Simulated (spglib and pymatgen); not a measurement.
# SrCd2Pd structure problem

Input:

```cif
data_Cd4Pd2Sr2
_chemical_formula_sum 'Sr2 Cd4 Pd2'
_space_group_name_H-M_alt 'P 1'
_space_group_IT_number 1
_cell_length_a 5.80415
_cell_length_b 5.80415
_cell_length_c 8.16482
_cell_angle_alpha 90.000
_cell_angle_beta 90.000
_cell_angle_gamma 135.201
loop_
_space_group_symop_operation_xyz
  'x, y, z'
loop_
_atom_site_label
_atom_site_type_symbol
_atom_site_fract_x
_atom_site_fract_y
_atom_site_fract_z
_atom_site_occupancy
Sr1 Sr 0.93768 0.06232 0.25000 1
Sr2 Sr 0.06232 0.93768 0.75000 1
Cd1 Cd 0.64959 0.35041 0.44451 1
Cd2 Cd 0.35041 0.64959 0.55549 1
Cd3 Cd 0.35041 0.64959 0.94451 1
Cd4 Cd 0.64959 0.35041 0.05549 1
Pd1 Pd 0.22211 0.77789 0.25000 1
Pd2 Pd 0.77789 0.22211 0.75000 1
```

Question: Reduce this cell to its standard setting and name the space group.

Answer: Orthorhombic, point group mmm, Pearson symbol oS16; the primitive cell holds 8 atoms. Sites, in one of the equivalent choices of origin:

Space group Cmcm (No. 63); a = 4.423 Å, b = 10.732 Å, c = 8.165 Å, α = β = γ = 90.00°

```json
[
 {"atom": "Sr", "site": "4c", "symmetry": "m2m", "x": "0.0000", "y": "0.0623", "z": "0.7500"},
 {"atom": "Cd", "site": "8f", "symmetry": "m..", "x": "0.0000", "y": "0.6496", "z": "0.0555"},
 {"atom": "Pd", "site": "4c", "symmetry": "m2m", "x": "0.0000", "y": "0.2221", "z": "0.2500"}
]
```

The structure is the DFT-relaxed one (GGA, GGA+U or r2SCAN) of Materials Project entry mp-1078825. By spglib and pymatgen, symprec 0.01 Å.
